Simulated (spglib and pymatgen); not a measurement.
```cif
data_O24Pr8Te4
_chemical_formula_sum 'Pr8 Te4 O24'
_space_group_name_H-M_alt 'P212121'
_space_group_IT_number 19
_space_group_name_Hall 'P 2ac 2ab'
_cell_length_a 5.47712
_cell_length_b 9.39589
_cell_length_c 10.27075
_cell_angle_alpha 90.000
_cell_angle_beta 90.000
_cell_angle_gamma 90.000
loop_
_atom_site_label
_atom_site_type_symbol
_atom_site_symmetry_multiplicity
_atom_site_Wyckoff_symbol
_atom_site_fract_x
_atom_site_fract_y
_atom_site_fract_z
_atom_site_occupancy
Pr1 Pr 4 a 0.03210 0.21730 0.13820 1
Pr2 Pr 4 a 0.02700 0.10470 0.54140 1
Te1 Te 4 a 0.54270 0.00440 0.35760 1
O1 O 4 a 0.43410 0.14740 0.47840 1
O2 O 4 a 0.71750 0.38900 0.06600 1
O3 O 4 a 0.25190 0.41440 0.00990 1
O4 O 4 a 0.19510 0.63750 0.17560 1
O5 O 4 a 0.33570 0.05460 0.21620 1
O6 O 4 a 0.32140 0.36490 0.25620 1
```

Q: Do the factor-group analysis of the Γ-point phonons.

A: Point group 222, 36 atoms in the primitive cell, 108 modes. Γ = 27A + 27B1 + 27B2 + 27B3. Acoustic: B1 + B2 + B3. IR active: 26B1 + 26B2 + 26B3. Raman active: 27A + 26B1 + 26B2 + 26B3. Silent: none. (Labels as in phonopy's character tables, standard setting.)

Q: Can this crystal be polar, piezoelectric or chiral, and how many independent tensor components has it?

A: 
* **Point group**: 222
* **Centre of inversion**: no
* **Chiral (Sohncke) group**: yes
* **Spontaneous polarisation**: forbidden
* **Dielectric tensor**: 3 independent; non-zero ε11, ε22, ε33
* **Piezoelectric tensor**: 3 independent; non-zero d14, d25, d36
* **Elastic tensor**: 9 independent; non-zero C11, C12, C13, C22, C23, C33, C44, C55, C66

(Cartesian frame: a along x, b in the xy plane; Voigt indices.)

The structure is the DFT-relaxed one (GGA, GGA+U or r2SCAN) of Materials Project entry mp-1209377. Worked out with spglib and pymatgen to 0.01 Å.
